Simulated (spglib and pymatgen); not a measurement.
Space group C2/m (No. 12); a = 14.0837 Å, b = 19.3095 Å, c = 10.1610 Å, α = γ = 90.00°, β = 95.45°

```csv
atom,site,symmetry,x,y,z
Cs,4g,2,0.0000,0.3256,0.0000
La,8j,1,0.1426,0.1500,0.4267
La,4i,m,0.3297,0.0000,0.5560
La,4i,m,0.0639,0.0000,0.6797
La,4i,m,0.2068,0.0000,0.1829
Os,4i,m,0.1426,0.0000,0.4292
I,8j,1,0.2175,0.1677,0.1380
I,8j,1,0.1408,0.3307,0.4203
I,4i,m,0.4377,0.0000,0.2805
I,8j,1,0.0738,0.1743,0.7269
I,4i,m,0.2098,0.5000,0.1306
I,2a,2/m,0.0000,0.0000,0.0000
```

Question: Do the factor-group analysis of the Γ-point phonons.

Answer: Point group 2/m, 31 atoms in the primitive cell, 93 modes. Γ = 25Ag + 20Bg + 20Au + 28Bu. Acoustic: Au + 2Bu. IR active: 19Au + 26Bu. Raman active: 25Ag + 20Bg. Silent: none. (Labels as in phonopy's character tables, standard setting.)

Question: Can this crystal be polar, piezoelectric or chiral, and how many independent tensor components has it?

Answer: 
- Point group: 2/m
- Centre of inversion: yes
- Chiral (Sohncke) group: no
- Spontaneous polarisation: forbidden
- Dielectric tensor: 4 independent; non-zero ε11, ε22, ε33, ε13
- Piezoelectric tensor: all zero
- Elastic tensor: 13 independent; non-zero C11, C12, C13, C15, C22, C23, C25, C33, C35, C44, C46, C55, C66

(Cartesian frame: b along y, a along x; Voigt indices.)

Coordinates from mp-1213737 of the Materials Project (computed, not measured). By spglib and pymatgen, symprec 0.01 Å.
